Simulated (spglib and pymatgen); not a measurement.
## Sr₂MnSi₂O₇ in P-42₁m

Space group P-42₁m (No. 113); a = b = 8.2307 Å, c = 5.2248 Å, α = β = γ = 90.00°

```
atom  site  symmetry       x       y       z
----  ----  --------  ------  ------  ------
Sr      4e       ..m  0.3325  0.1675  0.4952
Mn      2a      -4..  0.0000  0.0000  0.0000
Si      4e       ..m  0.1371  0.3629  0.0587
O       2c      2.mm  0.0000  0.5000  0.1601
O       4e       ..m  0.6424  0.1424  0.2500
O       8f         1  0.0778  0.1969  0.2077
```

In the conventional cell, repeated periodically, the O atom at (0.6424, 0.1424, 0.2500) of the first cell is removed; no atom relaxes.

Q: What space group results, and how do the sites split?

A: Monoclinic, point group m (order 2, from 8), Pearson symbol mS46. Geometry alone; nothing is said of energy. Sites in one of the equivalent settings:

Space group Cm (No. 8); a = b = 11.6400 Å, c = 5.2248 Å, α = β = γ = 90.00°

| atom | site | symmetry | x | y | z |
|---|---|---|---|---|---|
| Sr | 2a | m | 0.3325 | 0.0000 | 0.5048 |
| Sr | 4b | 1 | 0.0000 | 0.1675 | 0.4952 |
| Sr | 2a | m | 0.1675 | 0.5000 | 0.5048 |
| Mn | 4b | 1 | 0.2500 | 0.2500 | 0.0000 |
| Si | 2a | m | 0.1371 | 0.0000 | 0.9413 |
| Si | 4b | 1 | 0.0000 | 0.3629 | 0.0587 |
| Si | 2a | m | 0.3629 | 0.5000 | 0.9413 |
| O | 2a | m | 0.0000 | 0.5000 | 0.1601 |
| O | 2a | m | 0.0000 | 0.0000 | 0.8399 |
| O | 4b | 1 | 0.0000 | 0.3576 | 0.7500 |
| O | 2a | m | 0.3576 | 0.5000 | 0.2500 |
| O | 4b | 1 | 0.1905 | 0.1127 | 0.7923 |
| O | 4b | 1 | 0.1127 | 0.3095 | 0.2077 |
| O | 4b | 1 | 0.3095 | 0.3873 | 0.7923 |
| O | 4b | 1 | 0.3873 | 0.1905 | 0.2077 |

Structure: Materials Project mp-1191740, relaxed with DFT. (spglib and pymatgen; tolerance 0.01 Å.)
